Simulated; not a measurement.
DFT, PBE, support functions, the program's default PAW files: diamond-structure Si, atoms displaced (Si512), 512 atoms. Basis and mesh were picked for this test and aren't claimed converged.

Input for the program:
```yaml
crystal:
  lattice:
    - [21.724, 0.0, 0.0]
    - [0.0, 21.724, 0.0]
    - [0.0, 0.0, 21.724]
  atoms:
    - { symbol: Si, position: [0.00031, 0.002072, 0.999079] }
    - { symbol: Si, position: [0.063121, 0.064113, 0.063563] }
    - { symbol: Si, position: [0.002197, 0.123512, 0.126931] }
    - { symbol: Si, position: [0.061224, 0.187225, 0.187148] }
    - { symbol: Si, position: [0.126296, 0.001446, 0.126194] }
    - { symbol: Si, position: [0.189453, 0.05921, 0.18818] }
    - { symbol: Si, position: [0.124655, 0.123548, 0.999259] }
... (502 lines of coordinates left out) ...
    - { symbol: Si, position: [0.938309, 0.813088, 0.935839] }
    - { symbol: Si, position: [0.875329, 0.875547, 0.749904] }
    - { symbol: Si, position: [0.93804, 0.939681, 0.813158] }
kpoints:
  mp_grid: { grid: [1, 1, 1] }
hamiltonian:
  xc: pbe
  pseudopotentials: { kind: paw }
scf:
  occupations: { method: fixed }
  eigensolver: { kind: { support_functions: { accuracy: medium } } }
output:
  forces: true
```

The program reports k-points after symmetry: 1, bands at the start: 1229, electrons: 2048, plane waves at Γ: 200477, cutoff (eV): 420, FFT grid: 150×150×150, symmetry operations: 1.

Machine: one whole node with four NVIDIA GB200 cards and two Grace (Neoverse V2) sockets of 72 cores, of which 136 in all may be used; each card has its host threads on the socket beside it.

Times are medians of repeated runs, from launch to exit, start-up of the cards included. No other job ran on the node; its own services took about 4 cores, and under one core (or 1.5 %) of those that a run was pinned to. Unless noted, each process is bound to its own block of adjacent cores. Build: release build for Arm (Neoverse V2), with CUDA, one process with threads. Other compilers and libraries give other times. Scratch files lie in a memory file system.

Started as
```bash
OMP_NUM_THREADS=32 DFT_TIMINGS=1 dft run --backend cuda --devices 1 --threads 32 --max-ram 600GiB --events-out run.ndjson --runs-dir run.runs --progress --plain run.yaml
```
(1 card, 32 host threads, scf.eigensolver.kind.support_functions.accuracy = medium) it takes 3.0 s and 9 SCF iterations.

Q: Predict the time once the run is changed to scf.eigensolver.kind.support_functions.accuracy = high.

A: About 8.5 s (3 runs within 7 %): 2.8× as long. The largest move is in band solves (diag): 1.4 s to 5.9 s. What the program resolved moves too: residual threshold (eV) from 6e-06 to 1e-06. SCF iterations go from 9 to 16. The change alters what is computed, so the results aren't set side by side.
